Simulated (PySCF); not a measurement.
Gas-phase reaction: H3SiPH2 + N = P + H3SiNH2

Energies from PySCF, thermal terms from the rigid-rotor harmonic-oscillator model, ideal gas at 1 bar. † marks an energy on the PBE0/def2-TZVP geometry and frequencies; other levels use their own. MP2 and CCSD(T) freeze the core. 6-31G* has spherical d functions here. Open shells (unrestricted): N (multiplicity 4), P (multiplicity 4); the rest are closed-shell singlets. B3LYP is the form with VWN-RPA correlation. H3SiNH2: computed as isolated molecules; such fragments, hydroxides, amides, oligomers or adducts are transient or little studied in the gas. MP2 isn't extrapolated to the basis-set limit. CCSD(T) isn't extrapolated to the basis-set limit.

| level | ΔH°(298 K), kJ |
|---|---|
| B3LYP/6-31G* | -218 |
| CCSD(T)/def2-SVP† | ___ |
| CCSD(T)/def2-TZVPP† | -227 |
| HF/def2-TZVP† | ___ |
| M06-2X/def2-TZVP† | ___ |
| MP2/def2-SVP† | -246 |
| PBE/def2-SVP | -239 |
| PBE/def2-TZVP† | ___ |
| r2SCAN/def2-TZVP† | -216 |
| ωB97X-V/def2-TZVP† | -212 |

**Question.** Some entries are withheld; supply them.

**Answer.** 
- CCSD(T)/def2-SVP†, ΔH°(298 K), kJ: -218
- HF/def2-TZVP†, ΔH°(298 K), kJ: -131
- M06-2X/def2-TZVP†, ΔH°(298 K), kJ: -228
- PBE/def2-TZVP†, ΔH°(298 K), kJ: -242
